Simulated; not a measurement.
The lowest singlet and triplet of AlF (SMILES [F][Al]); geometries from B3LYP-D3(BJ)/def2-TZVP, each state relaxed from the structure named, with no frequency check.
Singlet (charge 0, multiplicity 1):
```xyz
2

F      0.000     0.000    -0.988
Al     0.000     0.000     0.684
```

A positive gap puts the triplet lower; no zero-point energy. R- takes a restricted singlet. The triplet is unrestricted in single-reference levels. Active spaces average the two states.

Correlated levels freeze the cores.

Programs: an electronic-structure code (Gaussian orbitals). Each number belongs to the level named beside it.

R-PBE/def2-TZVPP gives -73.97 kcal/mol for the gap E(singlet) − E(triplet), vertical, at the singlet's geometry.

Predict the shift from PBE, with its sign, for: R-r2SCAN/def2-TZVPP, R-PBE0/def2-TZVPP, R-wB97M-V/def2-TZVPP, R-B2PLYP/def2-TZVPP, R-MP2/cc-pV(Q+d)Z, R-CCSD(T)/cc-pV(Q+d)Z, SC-NEVPT2 on SA-CASSCF(2,3)/cc-pV(Q+d)Z, FIC-MRCISD+Q on SA-CASSCF(2,3)/cc-pV(Q+d)Z.

R-r2SCAN/def2-TZVPP 6.05; R-PBE0/def2-TZVPP 1.66; R-wB97M-V/def2-TZVPP -11.82; R-B2PLYP/def2-TZVPP -3.01; R-MP2/cc-pV(Q+d)Z 3.09; R-CCSD(T)/cc-pV(Q+d)Z -1.52; SC-NEVPT2 on SA-CASSCF(2,3)/cc-pV(Q+d)Z -0.76; FIC-MRCISD+Q on SA-CASSCF(2,3)/cc-pV(Q+d)Z -1.23 kcal/mol. 3 of 8 lie above PBE; the widest gap is to R-wB97M-V/def2-TZVPP.

The program is an electronic-structure code.
